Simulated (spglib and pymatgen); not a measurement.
LiC₁₂ in P6/mmm

Space group P6/mmm (No. 191); a = 4.2791 Å, b = 4.2791 Å, c = 7.0270 Å, α = 90.00°, β = 90.00°, γ = 120.00°

| atom | site | symmetry | x | y | z |
|---|---|---|---|---|---|
| Li | 1a | 6/mmm | 0.0000 | 0.0000 | 0.0000 |
| C | 12n | ..m | 0.3332 | 0.3332 | 0.2645 |

In the conventional cell, repeated periodically, the C atom at (0.3332, 0.3332, 0.2645) of the first cell is removed; no atom relaxes.

Question: What space group results, and how do the sites split?

Answer: Monoclinic, point group m (order 2, from 24), Pearson symbol mS24. Sites in one of the equivalent settings:

Space group Cm (No. 8); a = 4.279 Å, b = 7.412 Å, c = 7.027 Å, α = β = γ = 90.00°

| atom | site | symmetry | x | y | z |
|---|---|---|---|---|---|
| Li | 2a | m | 0.0000 | 0.0000 | 0.0000 |
| C | 2a | m | 0.1668 | 0.5000 | 0.7355 |
| C | 4b | 1 | 0.3334 | 0.3334 | 0.7355 |
| C | 4b | 1 | 0.1666 | 0.1666 | 0.2645 |
| C | 4b | 1 | 0.1666 | 0.1666 | 0.7355 |
| C | 4b | 1 | 0.3334 | 0.3334 | 0.2645 |
| C | 2a | m | 0.3332 | 0.0000 | 0.7355 |
| C | 2a | m | 0.1668 | 0.5000 | 0.2645 |

Coordinates from mp-1021323 of the Materials Project (computed, not measured). (spglib and pymatgen; tolerance 0.01 Å.)
